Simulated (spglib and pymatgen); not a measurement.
Space group I4/mmm (No. 139); a = b = 4.4961 Å, c = 8.9870 Å, α = β = γ = 90.00°

```json
[
 {"atom": "Mg", "site": "2b", "symmetry": "4/mmm", "x": "0.0000", "y": "0.0000", "z": "0.5000"},
 {"atom": "Mg", "site": "4d", "symmetry": "-4m2", "x": "0.0000", "y": "0.5000", "z": "0.2500"},
 {"atom": "Tl", "site": "2a", "symmetry": "4/mmm", "x": "0.0000", "y": "0.0000", "z": "0.0000"}
]
```

Problem. Generate every atomic position in the conventional cell.

Solution. 8 atoms, in fractional coordinates:

| atom | x | y | z |
|---|---|---|---|
| Mg | 0.0000 | 0.0000 | 0.5000 |
| Mg | 0.5000 | 0.5000 | 0.0000 |
| Mg | 0.0000 | 0.5000 | 0.2500 |
| Mg | 0.0000 | 0.5000 | 0.7500 |
| Mg | 0.5000 | 0.0000 | 0.2500 |
| Mg | 0.5000 | 0.0000 | 0.7500 |
| Tl | 0.0000 | 0.0000 | 0.0000 |
| Tl | 0.5000 | 0.5000 | 0.5000 |

The structure is the DFT-relaxed one (GGA, GGA+U or r2SCAN) of Materials Project entry mp-1185792. Worked out with spglib and pymatgen to 0.01 Å.
